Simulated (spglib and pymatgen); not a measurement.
This cell was written in a non-standard basis with a shifted origin.

```cif
data_BaLi2Mg2Si2
_chemical_formula_sum 'Ba1 Li2 Mg2 Si2'
_space_group_name_H-M_alt 'P 1'
_space_group_IT_number 1
_cell_length_a 17.64190
_cell_length_b 17.64190
_cell_length_c 9.11344
_cell_angle_alpha 14.555
_cell_angle_beta 165.445
_cell_angle_gamma 165.081
loop_
_space_group_symop_operation_xyz
  'x, y, z'
loop_
_atom_site_label
_atom_site_type_symbol
_atom_site_fract_x
_atom_site_fract_y
_atom_site_fract_z
_atom_site_occupancy
Ba1 Ba 0.71944 0.23547 0.23697 1
Li1 Li 0.14899 0.80591 0.66653 1
Li2 Li 0.28988 0.66503 0.80742 1
Mg1 Mg 0.85511 0.09980 0.37265 1
Mg2 Mg 0.58376 0.37114 0.10130 1
Si1 Si 0.47733 0.47757 0.99487 1
Si2 Si 0.96154 0.99337 0.47908 1
```

Problem. Find the space group, the conventional cell and the occupied Wyckoff positions.

Solution. Trigonal, point group -3m, Pearson symbol hR7; the primitive cell holds 7 atoms. Sites, in one of the equivalent choices of origin:

Space group R-3m, hexagonal axes (No. 166); a = 4.581 Å, b = 4.581 Å, c = 26.164 Å, α = 90.00°, β = 90.00°, γ = 120.00°

| atom | site | symmetry | x | y | z |
|---|---|---|---|---|---|
| Ba | 3a | -3m | 0.0000 | 0.0000 | 0.0000 |
| Li | 6c | 3m | 0.0000 | 0.0000 | 0.4296 |
| Mg | 6c | 3m | 0.0000 | 0.0000 | 0.1357 |
| Si | 6c | 3m | 0.0000 | 0.0000 | 0.2421 |

Structure: Materials Project mp-570771, relaxed with DFT. (spglib and pymatgen; tolerance 0.01 Å.)
